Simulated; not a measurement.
Parameter sweep on a sheet of MnP (2 atoms in the cell)

```xyz
2
Lattice="3.7766 0.0000 0.0000 -1.8883 3.2706 0.0000 0.0000 0.0000 14.0000" Properties=species:S:1:pos:R:3 pbc="T T T"
Mn     1.8883     1.0902     7.0000
P      0.0000     2.1804     7.0000
```
Moments meant for the start (each program seeds them in its own way; μB, in the order of the atoms Mn P): 4.0 0.0.

Base run A: PBE, self-consistent single point.

Its settings: basis.ecutwfc = 420 eV; kpoints.mp_grid.grid = 7 7 1; hamiltonian.xc = pbe; hamiltonian.pseudopotentials = {kind: paw} (the program's default PAW files); magnetization.spin_polarized = true; scf.occupations.method = cold; scf.occupations.width = 0.1 eV.

The starting cell was generated: these elements placed on a structure prototype, without a prior relaxation; it need not be a known phase or ordering of this composition. With one magnetic atom in the cell only a parallel order is possible.

ΔF is the free energy per atom less that of run A. 

These are the values that this program gave, and no reference: magnetic slabs can end in a higher state.

Run A gave: size of the net moment (μB/atom) 1.74.

Runs:
- B: lattice scaled in the plane by 0.97
- C: lattice scaled in the plane by 0.97; basis.ecutwfc: 420 eV → 250 eV
- D: lattice scaled in the plane by 0.985
- E: lattice scaled in the plane by 0.985; basis.ecutwfc: 420 eV → 250 eV
- F: lattice scaled in the plane by 1.015
- G: lattice scaled in the plane by 1.015; basis.ecutwfc: 420 eV → 250 eV
- H: lattice scaled in the plane by 1.03
- I: lattice scaled in the plane by 1.03; basis.ecutwfc: 420 eV → 250 eV
- J: basis.ecutwfc: 420 eV → 250 eV

What does run B change against A?

The free energy rises by 98.9 meV/atom and the size of the net moment goes from 1.74 to 1.25 μB/atom.

What does run G change against A?

The free energy rises by 739 meV/atom and the size of the net moment moves little (1.74 to 1.75 μB/atom).

| run | ΔF (meV/atom) | size of the net moment (μB/atom) |
|---|---|---|
| A | 0.00 | 1.74 |
| B | 98.9 | 1.25 |
| C | 873.9 | 1.25 |
| D | 50.8 | 1.38 |
| E | 821.7 | 1.69 |
| F | -33.4 | 1.75 |
| G | 738.6 | 1.75 |
| H | -49.0 | 1.82 |
| I | 702.9 | 1.84 |
| J | 767.5 | 1.75 |

Keys are those of the program.
